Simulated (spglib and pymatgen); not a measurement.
Simulated powder pattern, Cu Kα, λ = 1.54184 Å (kinematic, ideal powder, no thermal factors, no anomalous dispersion; the 14 strongest lines at most, above 1 %, up to 2θ = 90°):

```csv
2θ (°),I/Imax (%)
15.28,100
15.98,74
16.18,50
16.61,63
22.30,29
26.64,95
26.92,74
27.29,52
27.81,32
28.49,75
29.00,65
34.08,29
35.40,31
41.30,34
```

Problem. Which structure gives this pattern?
(A) KTb(PO3)4, P2₁ (No. 4), a = 7.3564 Å, b = 8.4504 Å, c = 7.9764 Å, α = γ = 90.00°, β = 91.50°
(B) KPH2O4, I-4 (No. 82), a = b = 9.1258 Å, c = 10.3424 Å, α = β = γ = 90.00°
(C) CsTb(PO3)4, P2₁ (No. 4), a = 7.1106 Å, b = 9.1729 Å, c = 8.8094 Å, α = γ = 90.00°, β = 99.98°
(D) KPH2O4, P-1 (No. 2), a = 7.0697 Å, b = 7.3049 Å, c = 7.3910 Å, α = 88.08°, β = 86.93°, γ = 87.80°

Solution. A, KTb(PO3)4, P2₁ (No. 4), a = 7.3564 Å, b = 8.4504 Å, c = 7.9764 Å, α = γ = 90.00°, β = 91.50°

Other candidates: KPH2O4, DFT-relaxed, Materials Project mp-24263; CsTb(PO3)4, DFT-relaxed, Materials Project mp-17128; KPH2O4, DFT-relaxed, Materials Project mp-695799.

Structure: Materials Project mp-16773, relaxed with DFT. Worked out with spglib and pymatgen to 0.01 Å.
